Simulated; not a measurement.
# Lattice dynamics of KNbTe3 (built on the sites of a database entry of KNbO3)

Aim: the phonons of KNbTe3 (built on the sites of a database entry of KNbO3) at a cell relaxed beforehand at this level.

Calculated with an electronic-structure code; DFT PBEsol, scalar-relativistic, plane waves, PAW.

The structure was built from a prototype and need not be the compound's stable phase.

### Step 1. The starting structure

The structure is tetragonal, space group P4mm (No. 99). Conventional cell: a = 5.330 Å, b = 5.330 Å, c = 5.746 Å, α = 90.00°, β = 90.00°, γ = 90.00°. Nearest to K lie 12 Te at 3.80 to 4.00 Å. Nb has 6 Te at 2.52 to 3.22 Å nearest. Nearest to Te lie 2 Nb at 2.52 to 3.22 Å and 4 K at 3.80 Å. Nearest to Te lie 2 Nb at 2.76 Å and 4 K at 3.84 to 4.00 Å. Farther neighbours and most contacts between anions are not listed.

### Step 2. Modes at Γ

The cell comes from relaxations at this level that are not shown. The zone centre is the only wavevector solved here; it holds the modes that light can see, as far as symmetry allows. No field response is asked, since the mesh shows no gap.

input.yaml reads:

```yaml
crystal:
  lattice:
    - [5.3301322801, 0.0, 0.0]
    - [0.0, 5.3301322801, 0.0]
    - [0.0, 0.0, 5.7464809201]
  atoms:
    - { symbol: K, position: [0.0, 0.0, -0.0260433581] }
    - { symbol: Nb, position: [0.5, 0.5, 0.6207267581] }
    - { symbol: Te, position: [0.5, 0.5, 0.0601097892] }
    - { symbol: Te, position: [0.5, 0.0, 0.4936034054] }
    - { symbol: Te, position: [0.0, 0.5, 0.4936034054] }
kpoints:
  mp_grid: { grid: [8, 8, 6] }
hamiltonian:
  xc: pbesol
scf:
  occupations: { method: methfessel_paxton, width: 0.2 }
output:
  eigenvalues: true
phonons:
  method: dfpt
```

Run with:

```sh
dft run input.yaml --threads 8 --pin off --max-ram 14336MiB --backend cpu --events-out ev --progress --plain --runs-dir out
```

Numbers of over 12 decimals in the logs are rounded to 6 here.

Log:

```text
zone centre: on kpoints.mp_grid the ground state, and the responses unless they are solved on pairs of k-points, stand on 100 of the mesh's 384 k-points, reduced under 4 symmetry operations, with k and −k counted as one. Each operation leaves every solved displacement unchanged or reverses it
Engine: dft, aarch64-unknown-linux-gnu
Pseudopotentials: kind: paw
Pseudopotential: K, paw, valence charge 9, recommended cutoff 420 eV (normal), K.paw
Pseudopotential: Nb, paw, valence charge 13, recommended cutoff 420 eV (normal), Nb.paw
Pseudopotential: Te, paw, valence charge 16, recommended cutoff 420 eV (normal), Te.paw
Functional definition: PBEsol
  exchange = pbesol_x
  correlation = pbesol_c
Crystal: 5 atoms, lattice volume = 163.259 Å³
Basis set: ecut = 420 eV, 3155 PW (Γ), exchange–correlation on 72×72×80 points (8 copies of the dense FFT grid, shifted against one another)
Bands: 42, of which v1, the nominal top of the filled ones, is band 35 counted from 1 (34 counted from 0)
Symmetry: 8 space group operations
k-points: 100 of 384 (irreducible under 4 space group operations, time reversal used)
Non-local potential: K, projectors of the file, l = 0: 3, l = 1: 2, l = 2: 2
Non-local potential: Nb, projectors of the file, l = 0: 3, l = 1: 2, l = 2: 2, l = 3: 1
Non-local potential: Te, projectors of the file, l = 0: 2, l = 1: 2, l = 2: 2, l = 3: 2
PAW form: soft (Blöchl's): semilocal exchange-correlation on the pseudo side does not see the compensation charge
PAW frozen core: K, regenerated for the run's functional, and the local potential with it (the file was generated under x = pbe(κ = 0.804, μ = 0.219515), c = pbe(β = 0.066725))
PAW frozen core: Nb, regenerated for the run's functional, and the local potential with it (the file was generated under x = pbe(κ = 0.804, μ = 0.219515), c = pbe(β = 0.066725))
PAW frozen core: Te, regenerated for the run's functional, and the local potential with it (the file was generated under x = pbe(κ = 0.804, μ = 0.219515), c = pbe(β = 0.066725))
PAW one-centre angular grid: K, 110 points (default); XC on 64 Gauss nodes
PAW one-centre angular grid: Nb, 590 points (default); XC on 64 Gauss nodes
PAW one-centre angular grid: Te, 590 points (default); XC on 64 Gauss nodes
Initial density: superposition of atomic densities (neutral atoms: chi_scale 0, normalization atom), corrected by the library's trained network
Initial wavefunctions: pseudopotential atomic-orbital guess
Functional: x = pbesol(κ = 0.804, μ = 0.123457), c = pbesol(β = 0.046)
SCF iter   1: F=—  HF=-26717.887578 eV  |F-HF|=—  |Δ(HF+E_count)|=         —  Δρ=4.39e-3  dr2=9.50e-2  ethr=1.77e-3  ⟨swp⟩=6.6  Hψ=16295  notcnv=0
preconditioner: auto → LDOS  [metal: Δε(μ)=0.024 eV  Ē_g=8.825 eV  σ=0.200 eV  W_gap=0.10  n_scr=32 (ndim 8)  ℏωp=15.9 eV  f_vac=0.045  D(μ)=1.95/eV (n_scr^D=6)  β→1.0]
SCF iter   2: F=—  HF=-26717.884267 eV  |F-HF|=—  |Δ(HF+E_count)|=   3.31e-3  S|Δr|=    0.00e0  Δρ=3.80e-3  dr2=8.38e-2  ethr=1.36e-4  ⟨swp⟩=2.0  Hψ=8535  notcnv=0  defer=8
SCF iter   3: F=—  HF=-26717.868368 eV  |F-HF|=—  |Δ(HF+E_count)|=   1.59e-2  S|Δr|=    0.00e0  Δρ=8.77e-4  dr2=3.53e-3  ethr=1.20e-4  ⟨swp⟩=2.0  Hψ=5948  notcnv=0  defer=8
SCF iter   4: F=—  HF=-26717.867925 eV  |F-HF|=—  |Δ(HF+E_count)|=   4.43e-4  S|Δr|=    0.00e0  Δρ=1.67e-4  dr2=4.64e-5  ethr=5.05e-6  ⟨swp⟩=2.0  Hψ=7509  notcnv=0  defer=8
SCF iter   5: F=—  HF=-26717.867940 eV  |F-HF|=—  |Δ(HF+E_count)|=   1.45e-5  S|Δr|=    0.00e0  Δρ=6.37e-5  dr2=1.03e-5  ethr=6.63e-8  ⟨swp⟩=2.0  Hψ=7678  notcnv=0  defer=8
SCF iter   6: F=—  HF=-26717.867936 eV  |F-HF|=—  |Δ(HF+E_count)|=   3.59e-6  S|Δr|=    0.00e0  Δρ=1.13e-5  dr2=2.26e-7  ethr=1.48e-8  ⟨swp⟩=2.0  Hψ=7585  notcnv=0  defer=8
SCF iter   7: F=—  HF=-26717.867939 eV  |F-HF|=—  |Δ(HF+E_count)|=   3.28e-6  S|Δr|=    0.00e0  Δρ=3.37e-6  dr2=1.32e-8  ethr=3.23e-10  ⟨swp⟩=2.0  Hψ=7719  notcnv=0
SCF iter   8: F=—  HF=-26717.867939 eV  |F-HF|=—  |Δ(HF+E_count)|=   8.17e-9  S|Δr|=    0.00e0  Δρ=9.44e-7  dr2=1.36e-9  ethr=1.88e-11  ⟨swp⟩=2.0  Hψ=6917  notcnv=0
SCF iter   9: F=—  HF=-26717.867939 eV  |F-HF|=—  |Δ(HF+E_count)|=  1.38e-10  S|Δr|=    0.00e0  Δρ=2.48e-7  dr2=8.94e-11  ethr=1.95e-12  ⟨swp⟩=2.0  Hψ=7577  notcnv=0
SCF iter  10: F=-26717.867939 eV  HF=-26717.867939 eV  |F-HF|=0.00e0  |Δ(HF+E_count)|=  1.82e-11  S|Δr|=    0.00e0  Δρ=5.39e-8  dr2=3.75e-12  ethr=1.00e-12  ⟨swp⟩=9.9  Hψ=22364  notcnv=0
SCF 1 converged in 10 iterations: F = -26717.867939 eV  dr2 = 3.75e-12
  greatest PAW one-centre occupation: 0.998 electrons in one spin orbital (limit 2), on the Te atom at site 2 (counted from 0), in its partial waves of l = 2
DFPT response loops at Γ: preconditioner auto → Kerker (q_TF=auto, 2.369 Å⁻¹) (partly filled bands, converged f_vac=0.036); β = 1.00, the filter's whole step (`scf.mixing.beta` (0.50) is not read by the response loops under this deck's `scf.mixing.preconditioner`; to damp them name `kerker` or `kerker_dos`, under which they read `scf.mixing.beta`, and type it under 1.00, their step now; both keys bind the ground state too); Broyden in place of MSR1
SCF converged after 10 iterations
Stability not checked: this state was not tested for a lower state beside it, because cold or Methfessel-Paxton smearing, or corrected tetrahedra, fill the levels in a way that the test cannot read (fill_not_monotonic; see scf.lower_state_search)
Free energy (F): -26717.867939 eV
Harris-Foulkes:  -26717.867939 eV  (|F-HF|=0.00e0)
Internal energy: -26717.867980 eV  (E = F + TS)
E sigma→0 (E₀):  -26717.867950 eV
Entropy (-TS):   0.000041 eV (0.008 meV/atom)
Fermi energy:    8.205851 eV
Step filling:    the computed levels leave a gap of 0.0085 eV = 0.0 smearing widths at the electron count; against every level under it full and every level over it empty, smearing changes F+E_penalty+E_count by -2.130 meV and its σ→0 estimate by -2.140 meV
--- Per-component energies (eV) ---
  E_band       = -1088.138595
  E_kinetic    = 1190.198115
  E_local      = -6133.811342  (includes V_loc(G=0)·N_el)
  E_nonlocal   = -787.018017
  E_hartree    = 3305.191640
  E_xc         = -677.119751
  E_vxc        = -687.457102  (∫ρ·V_xc dr)
  E_paw        = -17534.703232  (= ΣΔE_a)
  E_vpaw       = -1280.432998  (= ΣTr[D̂ρ^β])
  E_aug_tail   = -0.000574  (compensation charges beyond the density's cutoff)
  E_ewald      = -6082.025859
  E_core_change = 1.421040  (= ΣΔE_core)
  E_smearing   = 0.000041  (= −TS)
  E_closure    = 0.000000  (closes the sum)
  Σ components = -26717.867939   (vs F -26717.867939, Δ=0.00e0)
--- Band table (eV; the first three rows and the last of 100) ---
  k-point 0: bands = [... 31 lower, 6.3924, 6.9528, 7.3718, 7.4313, 7.4313, 8.9596, 9.3657, 9.3657, ... 3 higher]
  k-point 1: bands = [... 31 lower, 6.2955, 6.5239, 7.3788, 7.5070, 7.5070, 9.3842, 9.3842, 9.4734, ... 3 higher]
  k-point 2: bands = [... 31 lower, 5.9899, 6.1184, 7.3930, 7.6472, 7.6472, 9.4177, 9.4177, 9.8253, ... 3 higher]
  k-point 99: bands = [... 31 lower, 4.8580, 8.1672, 8.1672, 8.7560, 8.7597, 8.7597, 8.9102, 10.8834, ... 3 higher]
--- Phonons (Γ-DFPT): 9 representative perturbations + reference, on 100 of 384 k-points (Σ response iterations 29) ---
  k mesh reduced under 4 symmetry operations, with k and −k counted as one. Each operation leaves every solved displacement unchanged or reverses it
  ASR residual: 9.923e-5 → 0.000e0 eV/Å²; symmetrization residual: 2.475e-5 eV/Å²
  ASR residual per site (eV/Å²): 5.30e-5 2.91e-5 9.92e-5 5.07e-5 5.07e-5
  Γ frequencies (cm⁻¹): -32.47 -32.47 0.00 0.00 0.00 51.56 60.29 61.62 61.62 78.77 78.77 84.10 182.03 182.03 247.16
  non-analytic LO–TO correction: not included (Born effective charges unavailable; polar crystals: no LO–TO splitting at Γ)
```

The job ended after 2.9 min (8 threads of Arm Neoverse N1, shared host; peak memory 2.6 GiB).

Reading the cycles: dr2 is the Hartree energy of the density residual (eV), the measure of convergence; HF is the Harris–Foulkes estimate of the energy, which meets the free energy F at convergence.

Numbers from this step:

| Quantity | Value |
| --- | --- |
| volume per atom | 32.65 Å³ |
| gap on the k-mesh | 0 eV |
| sum-rule residual before enforcement | 9.92e-5 eV/Å² |
| point group | 4mm |
| highest optical mode at the zone centre (no LO-TO term) | 247.2 cm⁻¹ |
| lowest optical zone-centre mode | -32.47 cm⁻¹ |

Patterns of degenerate modes are one choice out of their space. Modes at Γ, with each element's share of the kinetic energy (negative means imaginary):

```
mode  frequency (cm⁻¹)  symmetry  K %  Nb %  Te %
   1             -32.5         E    0    18    82
   2             -32.5         E    0    18    82
   3               0.0  acoustic    8    18    74
   4               0.0  acoustic    8    18    74
   5               0.0  acoustic    8    18    74
   6              51.6        B1    0     0   100
   7              60.3        A1   89     5     7
   8              61.6         E   37    22    41
   9              61.6         E   37    22    41
  10              78.8         E   55     5    39
  11              78.8         E   55     5    39
  12              84.1        A1    4    21    76
  13             182.0         E    0    36    64
  14             182.0         E    0    36    64
  15             247.2        A1    0    57    43
```

Displacements in mode 1 (-32.5 cm⁻¹), the largest set to 1:
```
K1  -0.03  0.00  0.00
Nb2 -0.60  0.10  0.00
Te3 -0.36  0.06  0.00
Te4  1.00  0.03  0.00
Te5 -0.20 -0.17  0.00
```

Displacements in mode 11 (78.8 cm⁻¹), the largest set to 1:
```
K1   1.00 -0.01  0.00
Nb2  0.20  0.00  0.00
Te3 -0.46  0.01  0.00
Te4 -0.06  0.00  0.00
Te5  0.06  0.00  0.00
```

Before it was imposed, the acoustic sum rule was missed by 9.9e-5 eV/Å². Small misses are needed for a sound result but don't prove that mesh and cutoff are converged. The lowest optical mode is imaginary, 32.5i cm⁻¹, so the energy falls along it.

### Step 3. Isotope substitution, element K, natural mass 39.0983 amu

An isotope changes the mass and not the force constants, so no new electronic calculation is needed; the shifts show which modes move this element.

The same force constants with the mass of K changed from 39.098 to 40.962 u (phonopy, no LO-TO term). Both lists are sorted by frequency; levels can cross, so a row need not hold one and the same mode. Modes under 3 cm⁻¹ are left out. Isotope shifts, by row:

```
    q  rank  natural mass (cm⁻¹)  changed mass (cm⁻¹)
0 0 0     1               -32.47               -32.47
0 0 0     2               -32.47               -32.47
0 0 0     6                51.56                51.56
0 0 0     7                60.29                59.06
0 0 0     8                61.62                61.06
0 0 0     9                61.62                61.06
0 0 0    10                78.77                 77.8
0 0 0    11                78.77                 77.8
0 0 0    12                 84.1                84.04
0 0 0    13                  182                  182
0 0 0    14                  182                  182
0 0 0    15                247.2                247.2
```

A mode of this element alone would shift by -2.30 %. The highest zone-centre frequency without the field goes from 247.2 to 247.2 cm⁻¹ (+0.0 %).

### Step 4. Another isotope, element Te, natural mass 127.6 amu

The same for Te, from 127.60 to 129.91 u.

The same force constants with the mass of Te changed from 127.600 to 129.906 u (phonopy, no LO-TO term). Both lists are sorted by frequency; levels can cross, so a row need not hold one and the same mode. Modes under 3 cm⁻¹ are left out. Isotope shifts, by row:

```
    q  rank  natural mass (cm⁻¹)  changed mass (cm⁻¹)
0 0 0     1               -32.47               -32.23
0 0 0     2               -32.47               -32.23
0 0 0     6                51.56                 51.1
0 0 0     7                60.29                60.26
0 0 0     8                61.62                61.39
0 0 0     9                61.62                61.39
0 0 0    10                78.77                 78.5
0 0 0    11                78.77                 78.5
0 0 0    12                 84.1                83.53
0 0 0    13                  182                  181
0 0 0    14                  182                  181
0 0 0    15                247.2                246.2
```

A mode of this element alone would shift by -0.89 %. The highest zone-centre frequency without the field goes from 247.2 to 246.2 cm⁻¹ (-0.4 %).

### Step 5. What came out

```json
{
  "space group (within 0.01 Å)": "P4mm",
  "volume per atom": "32.7 Å³",
  "electronic character": "no gap on this mesh",
  "highest optical mode at the zone centre (no LO-TO term)": "247 cm⁻¹",
  "lowest optical zone-centre mode": "-32.5 cm⁻¹",
  "imaginary modes at Γ (the only wavevector solved)": "yes"
}
```

**Reading.** A zone-centre mode is imaginary (32.5i cm⁻¹), so this structure is not a minimum of the energy. The optical modes at Γ span -32 to 247 cm⁻¹ (negative means imaginary). No dispersion was computed. With no gap, or one that is small against the smearing, the frequencies hang on the k mesh and the smearing, most of all near Kohn anomalies. Spin-orbit coupling is left out, which can matter for the heavy elements here. The starting cell was built on a prototype and not taken from a measurement, so the phase need not exist. These are harmonic frequencies at zero temperature: anharmonic shifts, linewidths and thermal expansion are left out.

[Logs are printed without paths, hosts, clocks, repeated set-up lines and the standing remarks that a program may print on its own settings, such as how far it seeks lower states.]

[Hosts, paths, dates, database ids (printed as entryN), source tags and the programs' standing remarks are cut or masked in the printed files.]
